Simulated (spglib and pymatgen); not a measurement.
# CeGa2: one structure

Space group P6/mmm (No. 191); a = b = 4.2507 Å, c = 4.3388 Å, α = β = 90.00°, γ = 120.00°

```json
[
 {"atom": "Ce", "site": "1a", "symmetry": "6/mmm", "x": "0.0000", "y": "0.0000", "z": "0.0000"},
 {"atom": "Ga", "site": "2d", "symmetry": "-6m2", "x": "0.3333", "y": "0.6667", "z": "0.5000"}
]
```

Problem. Which reflections appear in the electron diffraction pattern down [011]?

Solution. one of each Friedel pair, out to 1.00 1/Å (kinematic intensities, thin crystal, no double diffraction; above 0.5 % of the strongest):

| hkl | g (1/Å) | d (Å) | I (%) |
|---|---|---|---|
| 100 | 0.272 | 3.681 | 17 |
| 1 -1 1 | 0.356 | 2.807 | 100 |
| 0 1 -1 | 0.356 | 2.807 | 100 |
| 200 | 0.543 | 1.841 | 4.5 |
| 1 -2 2 | 0.659 | 1.518 | 58 |
| 2 -2 2 | 0.713 | 1.404 | 2.3 |
| 0 2 -2 | 0.713 | 1.404 | 2.3 |
| 3 -1 1 | 0.755 | 1.325 | 23 |
| 2 1 -1 | 0.755 | 1.325 | 23 |
| 300 | 0.815 | 1.227 | 36 |
| 3 -2 2 | 0.854 | 1.171 | 1.4 |
| 1 2 -2 | 0.854 | 1.171 | 1.4 |
| 2 -3 3 | 0.997 | 1.003 | 12 |
| 1 -3 3 | 0.997 | 1.003 | 12 |

Coordinates from mp-2209 of the Materials Project (computed, not measured). Worked out with spglib and pymatgen to 0.01 Å.
